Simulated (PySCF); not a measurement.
Gas-phase reaction: 2 BH2Cl = 2 B + 4 H + Cl2

Method: PySCF energies plus ideal-gas RRHO corrections (1 bar). † marks an energy on the PBE0/def2-TZVP geometry and frequencies. MP2 and CCSD(T) freeze the core. Open shells (unrestricted): B (multiplicity 2, electronic degeneracy 6), H (multiplicity 2); the rest are closed-shell singlets. Spin-orbit splitting is ignored; it lowers the true energy and changes the entropy of B. BH2Cl: computed as isolated molecules; such fragments, hydroxides, amides, oligomers or adducts are transient or little studied in the gas. MP2 isn't extrapolated to the basis-set limit; its ΔH°(298 K) is 2168.6 kJ in def2-SVP and 2167.5 kJ in def2-TZVPP. CCSD(T) isn't extrapolated to the basis-set limit; its ΔH°(298 K) is 2144.6 kJ in def2-SVP and 2142.6 kJ in def2-TZVPP. The harmonic model lacks anharmonicity and excited electronic states, which grow with temperature; levels with a mode under 35 cm⁻¹ are left out.

ΔH° and ΔS° at 298 K: CCSD(T)/def2-SVP† 2145 kJ, 520 J/K; CCSD(T)/def2-TZVPP† 2143 kJ, 520 J/K; MP2/def2-SVP† 2169 kJ, 520 J/K.

### Question
With the heat capacities included, give log10 K (1 bar) at 600, 1000, 1200, 1400, 2000 K from CCSD(T)/def2-SVP†, CCSD(T)/def2-TZVPP†, MP2/def2-SVP†.

### Answer
```csv
T (K),CCSD(T)/def2-SVP†,CCSD(T)/def2-TZVPP†,MP2/def2-SVP†
600,-158.8,-158.7,-160.9
1000,-83.3,-83.2,-84.5
1200,-64.3,-64.2,-65.3
1400,-50.7,-50.6,-51.6
2000,-26.2,-26.1,-26.8
```
